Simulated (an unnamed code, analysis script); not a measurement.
# Fixed-spin-moment curve of NbH, part 2 of 2

Is NbH magnetic, nearly magnetic or plainly paramagnetic? E(M) and M(B) tell.

unnamed code; PBE, PAW set soft_2.

So far. Step 7 (Total moment fixed at 1.8 μB): The energy is 847 meV from the state without spin, and the largest site carries 0.353 μB.

### 8. No field, tight threshold

Level of this step: unnamed-code DFT, collinear, uniform magnetic field on the spins; PBE, PAW default (unnamed code).

A field gives a second route to the same curve. A thousand tesla shift each spin by 58 meV, and the threshold is tightened so that small induced moments are resolved.

File input.yaml:

```yaml
crystal:
  lattice:
    - [1.84536657, -2.39320053, 0.0]
    - [1.84536657, 2.39320053, 0.0]
    - [0.0, 0.0, 4.80422915]
  atoms:
    - { symbol: Nb, position: [0.75, 0.25, 0.26883888], spin: 0.3 }
    - { symbol: Nb, position: [0.25, 0.75, 0.73116112], spin: 0.3 }
    - { symbol: H, position: [0.25, 0.25, 0.0] }
    - { symbol: H, position: [0.75, 0.75, 0.0] }
magnetization:
  spin_polarized: true
kpoints:
  mp_grid: { grid: [9, 9, 6] }
hamiltonian:
  xc: pbe
scf:
  occupations: { method: fermi_dirac, width: 0.05 }
  max_iter: 120
  convergence: { dr2_threshold: 1.0e-10 }
basis:
  ecutwfc: 420.0
```

Run with:

```
dft run input.yaml --threads 1 --pin off --max-ram 2048MiB --backend cpu --events-out ev --progress --plain --runs-dir out
```

Numbers of over 12 decimals in the logs are rounded to 6 here.

The log of the run:

```text
[...]
Crystal: 4 atoms, lattice volume = 42.434 Å³
Basis set: ecut = 420 eV, 801 PW (Γ)
Bands: 19, of which v1, the nominal top of the filled ones, is band 14 counted from 1 (13 counted from 0)
Symmetry: 8 space group operations
[...]
k-points: 100 of 486
[...]
Starting moments: Σ|m| = 0.6 μB on 2 of 4 sites
[...]
Per-site moments (μB) at R_I (Å): [(-1.0804702681030611e-10, 0.819966), (-1.0804702993150379e-10, 0.819966), (-2.3883594904798357e-9, 0.761214), (-2.3883594846916667e-9, 0.761214)]
Free energy (F): -9136.975189 eV
[...]
Internal energy: -9136.964491 eV  (E = F + TS)
E sigma→0 (E₀):  -9136.969840 eV
Entropy (-TS):   -0.010698 eV (-2.674 meV/atom)
Fermi energy:    16.059084 eV
[...]
[key lines of the parts left out:]
SCF converged after 10 iterations
Magnetization: -0.0000 μB (14.0000 up, 14.0000 down)
```

Run time: 7.2 s. Hardware: 1 thread of Arm Neoverse V2, shared host; peak memory 0.37 GiB.

The net moment is 0 μB a cell.

### 9. Field of 1000 T

input.yaml: that of step 8 with these lines changed.

```diff
@@ -12,2 +12,3 @@
   spin_polarized: true
+  magnetic_field: 1000.0
 kpoints:
```

The log of the run:

```text
[...]
Crystal: 4 atoms, lattice volume = 42.434 Å³
Basis set: ecut = 420 eV, 801 PW (Γ)
Bands: 19, of which v1, the nominal top of the filled ones, is band 14 counted from 1 (13 counted from 0)
Symmetry: 8 space group operations
[...]
k-points: 100 of 486
[...]
Starting moments: Σ|m| = 0.6 μB on 2 of 4 sites
[...]
Absolute magnetization: 0.0915 μB (∫|ρ↑−ρ↓|, with the PAW one-centre terms)
[...]
Per-site moments (μB) at R_I (Å): [(0.018601, 0.819966), (0.018601, 0.819966), (0.00163218, 0.761214), (0.00163218, 0.761214)]
Free energy (F): -9136.977929 eV
[...]
Internal energy: -9136.967783 eV  (E = F + TS)
E sigma→0 (E₀):  -9136.972856 eV
Entropy (-TS):   -0.010146 eV (-2.536 meV/atom)
Fermi energy:    16.047437 eV
[...]
[key lines of the parts left out:]
SCF converged after 13 iterations
Magnetization: 0.0914 μB (14.0457 up, 13.9543 down)
```

It took 8.8 s on 1 thread; peak memory 0.36 GiB.

The net moment is 0.091 μB a cell.

3 more runs differ from these in the same keys alone and are tabled below.

### 10. Other settings

A test of how the program answers to a changed input.

File input.yaml:

```yaml
crystal:
  lattice:
    - [1.84536657, -2.39320053, 0.0]
    - [1.84536657, 2.39320053, 0.0]
    - [0.0, 0.0, 4.80422915]
  atoms:
    - { symbol: Nb, position: [0.75, 0.25, 0.26883888], spin: 0.491 }
    - { symbol: Nb, position: [0.25, 0.75, 0.73116112], spin: 0.491 }
    - { symbol: H, position: [0.25, 0.25, 0.0] }
    - { symbol: H, position: [0.75, 0.75, 0.0] }
magnetization:
  spin_polarized: true
  initial_magnetization: 0.982
  spin_locking: { lock_magnetization: hard }
kpoints:
  mp_grid: { grid: [9, 9, 6] }
hamiltonian:
  xc: pbe
scf:
  occupations: { method: fermi_dirac, width: 0.05 }
  max_iter: 120
  convergence: { dr2_threshold: 1.0e-08 }
basis:
  ecutwfc: 420.0
accuracy: many
```

The log of the run:

```text
Error: YAML parse error: error: line 25 column 1: unknown variant `many`, expected one of low, medium, high
  --> <input>:25:1
   |
23 | basis:
24 |   ecutwfc: 420.0
25 | accuracy: many
   | ^ unknown variant `many`, expected one of low, medium, high
```

It took 0.02 s on 1 thread; peak memory 0.022 GiB.

The run ended with an error.

The program's message: “Error: YAML parse error: error: line 25 column 1: unknown variant `many`, expected one of low, medium, high”

The change that led to it: accuracy = "many".

### 11. E(M) and M(B)

Energy less the state without spin against total moment:

```csv
total moment (μB/cell),energy less the state without spin (meV/cell)
0.000,0
0.164,8.97
0.327,38.8
0.491,85.5
0.655,148
0.818,225
0.982,312
1.145,406
1.309,508
1.473,615
1.636,728
1.800,847
```

The field that holds a moment is half the difference of the two Fermi levels over μB.

Field that holds the moment against total moment:

```csv
total moment (μB/cell),field that holds the moment (T)
0.164,2114
0.327,4051
0.491,5776
0.655,7411
0.818,8725
0.982,9637
1.145,10331
1.309,10986
1.473,11668
1.636,12285
1.800,12845
```

Site moments:

```csv
total (μB),Nb no. 1 (μB),Nb no. 2 (μB),H no. 3 (μB),H no. 4 (μB)
0.164,0.0331,0.0331,0.0031,0.0031
0.327,0.0652,0.0652,0.0063,0.0063
0.491,0.0975,0.0975,0.0093,0.0093
0.655,0.1305,0.1305,0.0119,0.0119
0.818,0.1636,0.1636,0.0143,0.0143
0.982,0.1958,0.1958,0.0167,0.0167
1.145,0.2274,0.2274,0.019,0.019
1.309,0.2589,0.2589,0.0214,0.0214
1.473,0.2903,0.2903,0.0238,0.0238
1.636,0.3214,0.3214,0.026,0.026
1.8,0.3529,0.3529,0.0281,0.0281
```

Total moment against field:

```csv
field (T),total moment (μB/cell)
0,0
100,0.00981
200,0.0196
500,0.0482
1000,0.0914
```

The mesh is too coarse for a Stoner analysis.

### 12. Outcome

| Property | Result |
| --- | --- |
| state of the free run | non-magnetic |
| net moment of the free run | 0 μB |
| energy of the free run from the state without spin | 0 meV a cell |
| lowest of the fixed moments tried | M = 0 μB, 0 meV |
| dM/dB between 0 and 100 T | 0.0981 μB a cell per 1000 T |

**Reading.** From parallel starts in this cell no moment survives, so no ferromagnetic state is found at this level (opposed orders were not tried), and it is far: a cell moment of 1 μB costs 322 meV. E(M) is lowest at M = 0 and costs 847 meV at 1.8 μB. The two routes can be compared: 1000 T induce 0.0914 μB, and the fixed-moment runs need about 1199 T for that moment, by interpolation. The field acts on spins alone. The 16 fixed-moment and field runs took 1.9 min of wall time, added up. The mesh is coarse for a state with partly filled levels, so small values and close rankings are not settled. Energies are free energies at a smearing of 0.05 eV, and with partly filled levels differences shift, at times strongly, as the smearing goes to zero.

[Logs and program files are shortened in this print: banners, set-up blocks, solver, clock and traceback lines can be left out without a mark of their own.]

[Logs are printed without paths, hosts, clocks, repeated set-up lines and the standing remarks that a program may print on its own settings, such as how far it seeks lower states.]

[Hosts, paths, dates, database ids (printed as entryN), source tags and the programs' standing remarks are cut or masked in the printed files.]
